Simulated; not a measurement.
Molecule: C4H6 (charge 0, singlet). 
Coordinates optimised at B3LYP-D3(BJ)/def2-TZVP:
```xyz
10

C      1.6187     0.0115    -0.0579
C      0.1521     0.0824     0.0417
C     -0.9339     0.6623     0.4214
C     -1.1205    -0.6336    -0.3228
H      1.9890    -0.9037     0.4120
H      1.9284    -0.0233    -1.1059
H      2.0955     0.8683     0.4200
H     -1.4320     1.4777     0.9142
H     -1.4080    -1.5341     0.2209
H     -1.4709    -0.6200    -1.3553
```
Charge 0, spin multiplicity 1.

Basis-set convergence of Hartree-Fock and CCSD correlation energies (hartree) with the program. Valence correlation only, unless marked. Spin-orbit coupling is left out. Non-relativistic.

```tsv
basis	functions	E(HF)	E(corr, CCSD)
cc-pVDZ	-	-154.88012	-0.58430
cc-pVTZ	204	-154.92299	-0.69121
cc-pVQZ	400	-154.93286	-0.72381
```

Extrapolating the two largest sets (X = 3 and 4) as X^-3: E(corr) = (64·(-0.72381) - 27·(-0.69121))/37 = -0.7476 Eh, an estimate of the basis-set limit. The largest set recovers 96.8 % of it, the smallest 78.2 %.
